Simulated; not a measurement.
DFT, PBE, plane waves, the program's default PAW files: ScCuO2, supercell, atoms displaced (from the phase in space group 166, mp-4636), 4 atoms, spin-polarised from a ferromagnetic start (1 μB on Cu), ending non-magnetic. Basis and mesh were picked for this test and aren't claimed converged.

```
Item                                                                     Value
---------------------------------------  -------------------------------------
cell                                     5.99, 5.99, 5.99 Å; 31.2, 31.2, 31.2°
distance to the nearest atom                                    1.76 to 2.05 Å
task                                                              single point
k mesh                                                                   6×6×6
hamiltonian.xc                                                             pbe
kind of files                                                              paw
scf.occupations.method                                             fermi_dirac
scf.occupations.width                                                  0.05 eV
output.forces                                                             true
magnetization.spin_polarized                                              true
binding of workers (--pin)                                                 off
k-point pools (--kpoint-pools)                                               1
memory maximum (--max-ram)                                                8GiB
accuracy                                                      medium (default)
basis.precision                                                 auto (default)
basis.xc_grid                                                      2 (default)
scf.eigensolver.kind                                            auto (default)
scf.mixing.algorithm                                            auto (default)
scf.mixing.preconditioner                                       auto (default)
scf.convergence.dr2_threshold                                  1e-07 (default)
scf.lower_state_search                                         light (default)
k-points after symmetry (for each spin)                                    112
bands at the start                                                          26
electrons                                                                   42
plane waves at Γ                                                          1015
cutoff (eV)                                                                420
FFT grid                                                              24×24×45
symmetry operations                                                          1
```

One run each. The counts of a restarted run leave out the earlier run.

All on 4 threads. Base settings, kept where nothing else is said: earlier_run = none (default) (scf.initial_density.chi_scale, scf.initial_density.normalization, checkpoint.read, checkpoint.density_extrapolation, kpoints.initial_grid not set). The settings tried:
- checkpoint.read = first.ck, earlier_run = first_atom_moved_ang=0 orbitals_saved=false kpoints.mp_grid.grid=3×3×3
- checkpoint.read = first.ck, earlier_run = first_atom_moved_ang=0 orbitals_saved=true scf.convergence.dr2_threshold=0.001
- checkpoint.read = first.ck, earlier_run = first_atom_moved_ang=0 orbitals_saved=false scf.convergence.dr2_threshold=0.001
- kpoints.initial_grid = auto
- checkpoint.read = first.ck, earlier_run = first_atom_moved_ang=0 orbitals_saved=false hamiltonian.xc=lda
- checkpoint.read = first.ck, earlier_run = first_atom_moved_ang=0.1 orbitals_saved=false, checkpoint.density_extrapolation = none
- checkpoint.read = first.ck, earlier_run = first_atom_moved_ang=0.3 orbitals_saved=false
- checkpoint.read = first.ck, earlier_run = first_atom_moved_ang=0.03 orbitals_saved=false
- scf.initial_density.chi_scale = 0.1
- the base settings
- checkpoint.read = first.ck, earlier_run = first_atom_moved_ang=0.1 orbitals_saved=false, checkpoint.density_extrapolation = follow_atoms
- scf.initial_density.chi_scale = 0, scf.initial_density.normalization = cell
- checkpoint.read = first.ck, earlier_run = first_atom_moved_ang=0.1 orbitals_saved=false
- checkpoint.read = first.ck, earlier_run = first_atom_moved_ang=0.03 orbitals_saved=true, checkpoint.density_extrapolation = none

Task: Name the extremes by SCF iterations (all cycles of the run, searches included): fewest, most, and any that don't converge.

Result: Fewest SCF iterations (all cycles of the run, searches included), with those close behind: checkpoint.read = first.ck, earlier_run = first_atom_moved_ang=0 orbitals_saved=false scf.convergence.dr2_threshold=0.001 (5); checkpoint.read = first.ck, earlier_run = first_atom_moved_ang=0 orbitals_saved=true scf.convergence.dr2_threshold=0.001 (5); checkpoint.read = first.ck, earlier_run = first_atom_moved_ang=0.03 orbitals_saved=false (7); checkpoint.read = first.ck, earlier_run = first_atom_moved_ang=0.1 orbitals_saved=false (8); checkpoint.read = first.ck, earlier_run = first_atom_moved_ang=0 orbitals_saved=false kpoints.mp_grid.grid=3×3×3 (8). Most among those that reach the base run's result: kpoints.initial_grid = auto (34). All converged.

```
setting                                                                                                                                   SCF iterations (all cycles of the run, searches included)  applications of H to a band        end
----------------------------------------------------------------------------------------------------------------------------------------  ---------------------------------------------------------  ---------------------------  ---------
checkpoint.read = first.ck, earlier_run = first_atom_moved_ang=0 orbitals_saved=false scf.convergence.dr2_threshold=0.001                                                                         5                        92559  converged
checkpoint.read = first.ck, earlier_run = first_atom_moved_ang=0 orbitals_saved=true scf.convergence.dr2_threshold=0.001                                                                          5                        89765  converged
checkpoint.read = first.ck, earlier_run = first_atom_moved_ang=0.03 orbitals_saved=false                                                                                                          7                        90228  converged
checkpoint.read = first.ck, earlier_run = first_atom_moved_ang=0.1 orbitals_saved=false                                                                                                           8                       100674  converged
checkpoint.read = first.ck, earlier_run = first_atom_moved_ang=0 orbitals_saved=false kpoints.mp_grid.grid=3×3×3                                                                                  8                       111381  converged
checkpoint.read = first.ck, earlier_run = first_atom_moved_ang=0.3 orbitals_saved=false                                                                                                           9                       106061  converged
checkpoint.read = first.ck, earlier_run = first_atom_moved_ang=0.03 orbitals_saved=true, checkpoint.density_extrapolation = none                                                                  9                       114988  converged
checkpoint.read = first.ck, earlier_run = first_atom_moved_ang=0 orbitals_saved=false hamiltonian.xc=lda                                                                                          9                       121882  converged
checkpoint.read = first.ck, earlier_run = first_atom_moved_ang=0.1 orbitals_saved=false, checkpoint.density_extrapolation = none                                                                 11                       127720  converged
checkpoint.read = first.ck, earlier_run = first_atom_moved_ang=0.1 orbitals_saved=false, checkpoint.density_extrapolation = follow_atoms                                                         16                       212052  converged
the base settings                                                                                                                                                                                17                       217009  converged
scf.initial_density.chi_scale = 0.1                                                                                                                                                              17                       217009  converged
scf.initial_density.chi_scale = 0, scf.initial_density.normalization = cell                                                                                                                      18                       212314  converged
kpoints.initial_grid = auto                                                                                                                                                                      34                       242939  converged
```

Keys are those of the program.
